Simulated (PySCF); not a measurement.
Gas-phase reaction: 2 GeF₂ + Ge₂H₆ → 3 GeH₂ + GeF₄

Computed with PySCF and rigid-rotor harmonic-oscillator thermochemistry at 1 bar. † marks an energy on the PBE0/def2-TZVP geometry and frequencies. MP2 freezes the core. All species are closed-shell singlets. Ge: all electrons, no relativistic terms. GeH₂: computed as isolated molecules; such fragments, hydroxides, amides, oligomers or adducts are transient or little studied in the gas. MP2 isn't extrapolated to the basis-set limit.

MP2/def2-SVP† gives ΔH°(298 K) = 448 kJ.

Question: What do PBE0/def2-SVP†, BLYP/def2-TZVP†, LDA/def2-TZVP† give?

Answer: PBE0/def2-SVP†: 474 kJ; BLYP/def2-TZVP†: 469 kJ; LDA/def2-TZVP†: 545 kJ. For scale, ΔH°(298 K) is 448 kJ at this level, 465 kJ at ωB97M-V/def2-TZVP†, and runs from 376 to 545 kJ over the 19 levels computed.
